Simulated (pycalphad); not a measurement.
Computed with pycalphad from the COST 507 light-alloy database (1999), at 1 atm. These are 1990s assessments: newer ones move some temperatures and phases. The system is extrapolated from its subsystems; higher-order compounds may be missing. Phase fractions are per mole of atoms. Kinetics are ignored, which matters at the lower temperatures.

Question: Give the equilibrium state of Al-20.45Fe-0.1998Mg-7.174Cu (wt.%) at 370 K.

Answer: AL13FE4, fraction 0.493, with 38.9 Fe, no Mg, no Cu wt.%; fcc, fraction 0.398, with <0.01 Fe, 0.03 Mg, 0.01 Cu wt.%; ALCU_THETA, fraction 0.100, with no Fe, no Mg, 54.1 Cu wt.%; SPHASE, fraction 0.010, with no Fe, 17.1 Mg, 44.8 Cu wt.%.

Question: Give the equilibrium state of Al-20.45Fe-0.1998Mg-7.174Cu (wt.%) at 1130 K.

Answer: liquid, fraction 0.585, with 5.2 Fe, 0.36 Mg, 12.9 Cu wt.%; AL13FE4, fraction 0.415, with 39.5 Fe, no Mg, no Cu wt.%.

Database names, with the compositions (at.%) that they take in these runs: AL13FE4: Al 76 Fe 24; ALCU_THETA: Al 67 Cu 32; SPHASE: Al 50 Mg 25 Cu 25. An entry "none" or "no" means that the model of the phase leaves that element out.
